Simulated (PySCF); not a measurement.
Ga(H)2(F)(HOMe) (CH6FGaO), SMILES OC.[F][GaH2] (of its parts, which are bonded in the computed structure), neutral, multiplicity 1. Atoms are numbered in the order given.

```xyz
10

Ga    -0.8356     0.0574    -0.0756
H     -1.3230    -0.0358     1.4086
H     -1.4610    -0.5517    -1.3796
F      0.1452     1.5262    -0.3952
C      2.0171    -0.5501     0.7063
O      0.9109    -1.1366    -0.0167
H      2.8955    -1.2059     0.6247
H      1.6961    -0.4923     1.7532
H      2.2226     0.4604     0.3278
H      1.1773    -1.2978    -0.9372
```
Charge 0, spin multiplicity 1.

Geometry optimised at TPSSh-D3(BJ)/def2-SVP. The structure was generated by enumeration; whether it is a known compound was not checked.

Two levels are set side by side: PBE/pcSseg-1 (PySCF) and KT2/pcSseg-1 (PySCF). GIAO shifts against CFCl3 (¹⁹F), H2O (¹⁷O), TMS (¹H), TMS (¹³C) at the same level; non-relativistic, no solvent, atoms listed together averaged. Differences are taken from unrounded values.

```json
[
 {"quantity": "δ(¹H) of H2, H3 (ppm)", "KT2": "5.20"},
 {"quantity": "δ(¹⁹F) of F4 (ppm)", "KT2": "-213.4"},
 {"quantity": "δ(¹³C) of C5 (ppm)", "KT2": "58.3"},
 {"quantity": "δ(¹⁷O) of O6 (ppm)", "KT2": "32.4"},
 {"quantity": "δ(¹H) of H10 (ppm)", "KT2": "1.77"}
]
```

Task: What does PBE give, and how far is it from KT2? (Estimate from the structure and the level; the computed values follow.)

Result: 
```json
[
 {"quantity": "δ(¹H) of H2, H3 (ppm)", "PBE": "5.24", "PBE minus KT2": "0.04"},
 {"quantity": "δ(¹⁹F) of F4 (ppm)", "PBE": "-209.5", "PBE minus KT2": "4.0"},
 {"quantity": "δ(¹³C) of C5 (ppm)", "PBE": "59.0", "PBE minus KT2": "0.7"},
 {"quantity": "δ(¹⁷O) of O6 (ppm)", "PBE": "36.8", "PBE minus KT2": "4.4"},
 {"quantity": "δ(¹H) of H10 (ppm)", "PBE": "1.75", "PBE minus KT2": "-0.02"}
]
```

Rough cost on one machine, each run with all the roots and properties that it gave: KT2 against PBE within a factor of 2.
